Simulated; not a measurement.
Energy landscape of H3Ge, doublet: umbrella (inversion) coordinate, bond length relaxed. Scanned: angle between the Ge-H bonds and the threefold axis (90 = planar). Other coordinates (Ge-H bond length) were minimised at B3LYP/def2-TZVP.

- NEVPT4(SD)/cc-pVDZ = unnamed code with FIC NEVPT4(SD) on CASSCF(7,7)/cc-pVDZ, cores with 3d frozen
- CCSDT(Q)/cc-pVDZ = unnamed code with CCSDT(Q) on UHF/cc-pVDZ, cores with 3d frozen
- NEVPT2/cc-pVDZ = SC NEVPT2 on CASSCF(7,7)/cc-pVDZ, cores with 3d frozen

Energies in kcal/mol, each method relative to its own lowest point.

| a / ° | NEVPT4(SD)/cc-pVDZ | CCSDT(Q)/cc-pVDZ | NEVPT2/cc-pVDZ |
|---|---|---|---|
| 93.28 | 5.1 | 5.2 | 4.9 |
| 96.52 | 3.9 | 4.0 | 3.8 |
| 99.48 | 2.5 | 2.6 | 2.4 |
| 102.30 | 1.3 | 1.3 | 1.2 |
| 104.59 | 0.5 | 0.5 | 0.5 |
| 108.01 | 0.0 | 0.0 | 0.0 |
| 111.13 | 0.5 | 0.5 | 0.5 |
| 113.52 | 1.6 | 1.6 | 1.6 |
| 116.46 | 3.8 | 3.9 | 3.8 |
| 119.71 | 7.6 | 7.7 | 7.6 |
| 122.83 | 12.6 | 12.7 | 12.5 |
| 125.91 | 18.9 | 19.0 | 18.7 |
| 128.73 | 25.9 | 26.0 | 25.6 |
| 132 | 35.6 | 35.7 | 35.0 |

The scan ran from 90.0 to 132.0; beyond the range shown the relaxed coordinates jump or full CI changes its symmetry label.
